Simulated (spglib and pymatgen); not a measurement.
Simulated powder pattern, Cu Kα1, λ = 1.54056 Å (kinematic, ideal powder, no thermal factors, no anomalous dispersion; the 14 strongest lines at most, above 1 %, up to 2θ = 90°):

```tsv
2θ (°)	I/Imax (%)
25.34	67
25.36	53
28.86	90
30.58	85
30.76	100
31.18	58
31.21	58
33.02	76
34.04	63
43.30	93
43.46	92
44.64	94
63.94	51
64.06	51
```

**Question.** Which structure gives this pattern?
A. BaMn3O6, C2/m (No. 12), a = 21.2605 Å, b = 4.0561 Å, c = 5.7828 Å, α = γ = 90.00°, β = 98.02°
B. ScMnO3, P2₁/c (No. 14), a = 5.1167 Å, b = 5.4225 Å, c = 9.0992 Å, α = γ = 90.00°, β = 119.96°
C. Ba(AsO3)2, C2/c (No. 15), a = 7.3836 Å, b = 17.8511 Å, c = 5.0003 Å, α = γ = 90.00°, β = 128.56°
D. Rb2Mn3O4, C2/c (No. 15), a = 15.5640 Å, b = 6.6529 Å, c = 5.9790 Å, α = γ = 90.00°, β = 101.93°

**Answer.** A, BaMn3O6, C2/m (No. 12), a = 21.2605 Å, b = 4.0561 Å, c = 5.7828 Å, α = γ = 90.00°, β = 98.02°

Other candidates: Ba(AsO3)2, DFT-relaxed, Materials Project mp-1105233; Rb2Mn3O4, DFT-relaxed, Materials Project mp-1188117; ScMnO3, DFT-relaxed, Materials Project mp-1105811.

Structure: Materials Project mp-30153, relaxed with DFT. (spglib and pymatgen; tolerance 0.01 Å.)
